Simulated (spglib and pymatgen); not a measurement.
Simulated powder pattern, Fe Kα, λ = 1.93735 Å (kinematic, ideal powder, no thermal factors, no anomalous dispersion; the 14 strongest lines at most, above 1 %, up to 2θ = 90°):

| 2θ (°) | I/Imax (%) |
|---|---|
| 28.25 | 96 |
| 31.43 | 100 |
| 31.51 | 31 |
| 33.17 | 74 |
| 33.41 | 81 |
| 38.84 | 50 |
| 40.65 | 33 |
| 43.02 | 28 |
| 46.40 | 28 |
| 46.41 | 21 |
| 51.66 | 24 |
| 51.98 | 26 |
| 54.76 | 26 |
| 57.96 | 27 |

Question: Which structure gives this pattern?
A. ErSi2, P6/mmm (No. 191), a = b = 4.0701 Å, c = 3.8615 Å, α = β = 90.00°, γ = 120.00°
B. SiC, P6₃mc (No. 186), a = b = 3.0757 Å, c = 10.0707 Å, α = β = 90.00°, γ = 120.00°
C. BaSi2, Pnma (No. 62), a = 9.0269 Å, b = 6.7873 Å, c = 11.6452 Å, α = β = γ = 90.00°
D. SiS2, P2₁/c (No. 14), a = 7.4453 Å, b = 7.6284 Å, c = 15.0985 Å, α = γ = 90.00°, β = 101.88°

Answer: C, BaSi2, Pnma (No. 62), a = 9.0269 Å, b = 6.7873 Å, c = 11.6452 Å, α = β = γ = 90.00°

Other candidates: SiC, DFT-relaxed, Materials Project mp-11714; ErSi2, DFT-relaxed, Materials Project mp-2145; SiS2, DFT-relaxed, Materials Project mp-1194773.

The structure is the DFT-relaxed one (GGA, GGA+U or r2SCAN) of Materials Project entry mp-1477. Worked out with spglib and pymatgen to 0.01 Å.
